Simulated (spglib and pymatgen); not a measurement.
## Pr(MnAl$_{2}$)$_{4}$ in I4/mmm

Space group I4/mmm (No. 139); a = 8.9270 Å, b = 8.9270 Å, c = 5.2129 Å, α = 90.00°, β = 90.00°, γ = 90.00°

| atom | site | symmetry | x | y | z |
|---|---|---|---|---|---|
| Pr | 2a | 4/mmm | 0.0000 | 0.0000 | 0.0000 |
| Mn | 8f | ..2/m | 0.2500 | 0.2500 | 0.2500 |
| Al | 8i | m2m. | 0.0000 | 0.3408 | 0.0000 |
| Al | 8j | m2m. | 0.0000 | 0.2283 | 0.5000 |

Task: Do the factor-group analysis of the Γ-point phonons.

Result: Point group 4/mmm, 13 atoms in the primitive cell, 39 modes. Γ = 2A1g + 2A2g + 2B1g + 2B2g + 2Eg + A1u + 5A2u + 2B1u + 3B2u + 8Eu. Acoustic: A2u + Eu. IR active: 4A2u + 7Eu. Raman active: 2A1g + 2B1g + 2B2g + 2Eg. Silent: 2A2g + A1u + 2B1u + 3B2u. (Labels as in phonopy's character tables, standard setting.)

Structure: Materials Project mp-1104994, relaxed with DFT. By spglib and pymatgen, symprec 0.01 Å.
